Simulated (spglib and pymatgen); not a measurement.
An unreduced description of a crystal follows.

```
CELL_PARAMETERS angstrom
      0.00000    -4.27240    -4.27240
     -4.27240     0.00000     4.27240
      0.00000     0.00000    -8.54480
ATOMIC_POSITIONS crystal
  Ba 0.78932 0.34191 0.03988
  Ba 0.78932 0.34191 0.53988
  O  0.81686 0.84191 0.02611
  O  0.28932 0.84191 0.55365
  O  0.28932 0.84191 0.02611
  O  0.76178 0.84191 0.55365
  O  0.28932 0.31437 0.02611
  O  0.28932 0.36945 0.55365
  Sb 0.28932 0.84191 0.78988
  Tb 0.28932 0.84191 0.28988
```

### Question
Find the space group, the conventional cell and the occupied Wyckoff positions.

### Answer
Cubic, point group m-3m, Pearson symbol cF40; the primitive cell holds 10 atoms. Sites, in one of the equivalent choices of origin:

Space group Fm-3m (No. 225); a = b = c = 8.5448 Å, α = β = γ = 90.00°

```tsv
atom	site	symmetry	x	y	z
Ba	8c	-43m	0.2500	0.2500	0.2500
Tb	4a	m-3m	0.0000	0.0000	0.0000
Sb	4b	m-3m	0.5000	0.5000	0.5000
O	24e	4m.m	0.0000	0.0000	0.2638
```

Coordinates from mp-6265 of the Materials Project (computed, not measured). By spglib and pymatgen, symprec 0.01 Å.
